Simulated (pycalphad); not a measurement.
CALPHAD calculation (pycalphad, COST 507 light-alloy database (1999)), 1 atm. The data set is of 1999 and partly superseded. Phase fractions are per mole of atoms.

Question: Give the equilibrium state of Zr-1.73Sn (at.%) at 377 °C.

Answer: 
```
T = 650.00 K, P = 101325 Pa, N = 1 mol of atoms
G = -34039 J/mol, H = 5771 J/mol, S = 61.25 J/(mol K)  (SER reference)
chemical potentials (J/mol): Zr -29675, Sn -281930
phase             fraction      x(Zr)      x(Sn)
HCP_A3              0.9150     0.9997   0.000336
SNZR4               0.0850     0.8000     0.2000
```

Database names, with the compositions (at.%) that they take in these runs: SNZR4: Zr 80 Sn 20. HCP_A3 is hcp.
